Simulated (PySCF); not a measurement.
Gas-phase reaction: 2 ZrCl2(OH)2 + Cl2 = 2 ZrCl3OH + 2 OH

Method: PySCF energies plus ideal-gas RRHO corrections (1 bar). † marks an energy on the PBE0/def2-TZVP geometry and frequencies. MP2 and CCSD(T) freeze the core. Open shells (unrestricted): OH (multiplicity 2, electronic degeneracy 4); the rest are closed-shell singlets. Spin-orbit splitting is ignored; it lowers the true energy and changes the entropy of OH. Zr: scalar-relativistic def2 core potential, no spin-orbit coupling. ZrCl2(OH)2, ZrCl3OH: computed as isolated molecules; such fragments, hydroxides, amides, oligomers or adducts are transient or little studied in the gas. MP2 isn't extrapolated to the basis-set limit; its ΔH°(298 K) is 319.2 kJ in def2-SVP and 348.0 kJ in def2-TZVPP. CCSD(T) isn't extrapolated to the basis-set limit; its ΔH°(298 K) is 285.9 kJ in def2-SVP and 310.1 kJ in def2-TZVPP. The harmonic model lacks anharmonicity and excited electronic states, which grow with temperature; levels with a mode under 35 cm⁻¹ are left out. Soft modes under 120 cm⁻¹ make the harmonic entropy rough for ZrCl2(OH)2, ZrCl3OH.

| level | ΔE electronic, kJ | ΔH°(298 K), kJ | ΔS°(298 K), J/K | ΔG°(2000 K), kJ |
|---|---|---|---|---|
| CCSD(T)/def2-TZVPP† | 322 | 310 | 129 | 67 |
| MP2/def2-SVP† | 331 | 319 | 129 | 76 |
| PBE/def2-TZVP† | 364 | 352 | 129 | 108 |
| PBE0/def2-QZVP† | 326 | 314 | 129 | 71 |
| ωB97X-V/def2-TZVP† | 339 | 327 | 129 | 83 |
ΔH° is lowest at CCSD(T)/def2-TZVPP† and highest at PBE/def2-TZVP†. No reference value is set beside these.
